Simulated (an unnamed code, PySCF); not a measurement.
System: C2H2, net charge 0, singlet state. 
Coordinates optimised at B3LYP-D3(BJ)/def2-TZVP (unnamed code):
```
C
C 1 1.2909
H 1 1.0874 2 120.46
H 1 1.0874 3 119.08 2 -180.00
```

Total electronic energies in hartree. Valence correlation only, unless marked. Spin-orbit coupling is left out. No relativistic terms. CBS marks a two-point X^-3 extrapolation of the correlation energy; Hartree-Fock from the larger set. [CCSD(T)-MP2]/basis is that difference in the basis named.

The Hartree-Fock reference is unstable (checked in the largest basis), which strains HF and MP2. 

```csv
level,program,energy (Eh)
HF/aug-cc-pVQZ,unnamed code,-76.79914
B3LYP-D3(BJ)/def2-TZVPD,unnamed code + dftd3,-77.29861
B3LYP-D4/def2-TZVPD,unnamed code + dftd4,-77.29793
TPSSh-D4/def2-TZVPD,PySCF + dftd4,-77.29602
HSE06-D4/def2-TZVPD,unnamed code + dftd4,-77.18223
CAM-B3LYP/def2-TZVPD,unnamed code,-77.24474
RPA@PBE/cc-pVQZ,unnamed code,-77.31141
MP2/cc-pwCVTZ,unnamed code,-77.08130
MP2/def2-TZVPP,unnamed code,-77.07733
MP2/cc-pVQZ,unnamed code,-77.09948
"RI-MP2/CBS(aug-cc-pVTZ,aug-cc-pVQZ)",unnamed code,-77.1138
CCSD/def2-TZVPPD,unnamed code,-77.10529
CCSD/def2-QZVPP,unnamed code,-77.12251
"RI-MP2/CBS(aug-cc-pVTZ,aug-cc-pVQZ)+[CCSD(T)-MP2]/aug-cc-pVTZ",unnamed code,-77.1543
"CCSD(T)/CBS(aug-cc-pVTZ,aug-cc-pVQZ)",unnamed code,-77.1494
```

Totals of different functionals don't rank their quality; only differences between species are comparable.
